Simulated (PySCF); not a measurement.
Gas-phase reaction: ZnCl2 + 2 HOCl → Zn(OH)2 + 4 Cl

Method: PySCF energies plus ideal-gas RRHO corrections (1 bar). † marks an energy on the PBE0/def2-TZVP geometry and frequencies; other levels use their own. MP2 and CCSD(T) freeze the core. 6-31G* has spherical d functions here. Open shells (unrestricted): Cl (multiplicity 2, electronic degeneracy 6); the rest are closed-shell singlets. Spin-orbit splitting is ignored; it lowers the true energy and changes the entropy of Cl. B3LYP is the form with VWN-RPA correlation. Zn: all electrons, no relativistic terms. No R ln 2 is added for the mirror-image form of Zn(OH)2. Zn(OH)2: computed as isolated molecules; such fragments, hydroxides, amides, oligomers or adducts are transient or little studied in the gas. MP2 isn't extrapolated to the basis-set limit; its ΔH°(298 K) is 427.6 kJ in def2-SVP and 505.2 kJ in def2-TZVPP. CCSD(T) isn't extrapolated to the basis-set limit; its ΔH°(298 K) is 414.4 kJ in def2-SVP and 477.6 kJ in def2-TZVPP. The harmonic model lacks anharmonicity and excited electronic states, which grow with temperature; levels with a mode under 35 cm⁻¹ are left out. Soft modes under 120 cm⁻¹ make the harmonic entropy rough for ZnCl2.

ΔH° and ΔS° at 298 K: B3LYP/6-31G* 433 kJ, 204 J/K; B3LYP/def2-TZVP† 493 kJ, 210 J/K; BLYP/def2-TZVP† 501 kJ, 210 J/K; CCSD(T)/def2-SVP† 414 kJ, 210 J/K; HF/def2-TZVP† 231 kJ, 210 J/K; MP2/def2-SVP† 428 kJ, 210 J/K.

With the heat capacities included, give log10 K (1 bar) at 800, 1200, 1400, 1600, 1800 K from B3LYP/6-31G*, B3LYP/def2-TZVP†, BLYP/def2-TZVP†, CCSD(T)/def2-SVP†, HF/def2-TZVP†, MP2/def2-SVP†.


```json
[
 {"T (K)": "800", "B3LYP/6-31G*": "-17.3", "B3LYP/def2-TZVP†": "-20.8", "BLYP/def2-TZVP†": "-21.4", "CCSD(T)/def2-SVP†": "-15.7", "HF/def2-TZVP†": "-3.7", "MP2/def2-SVP†": "-16.6"},
 {"T (K)": "1200", "B3LYP/6-31G*": "-7.6", "B3LYP/def2-TZVP†": "-9.8", "BLYP/def2-TZVP†": "-10.2", "CCSD(T)/def2-SVP†": "-6.4", "HF/def2-TZVP†": "1.6", "MP2/def2-SVP†": "-7.0"},
 {"T (K)": "1400", "B3LYP/6-31G*": "-4.8", "B3LYP/def2-TZVP†": "-6.7", "BLYP/def2-TZVP†": "-7.0", "CCSD(T)/def2-SVP†": "-3.7", "HF/def2-TZVP†": "3.1", "MP2/def2-SVP†": "-4.2"},
 {"T (K)": "1600", "B3LYP/6-31G*": "-2.7", "B3LYP/def2-TZVP†": "-4.3", "BLYP/def2-TZVP†": "-4.5", "CCSD(T)/def2-SVP†": "-1.7", "HF/def2-TZVP†": "4.3", "MP2/def2-SVP†": "-2.1"},
 {"T (K)": "1800", "B3LYP/6-31G*": "-1.0", "B3LYP/def2-TZVP†": "-2.4", "BLYP/def2-TZVP†": "-2.6", "CCSD(T)/def2-SVP†": "-0.1", "HF/def2-TZVP†": "5.2", "MP2/def2-SVP†": "-0.5"}
]
```
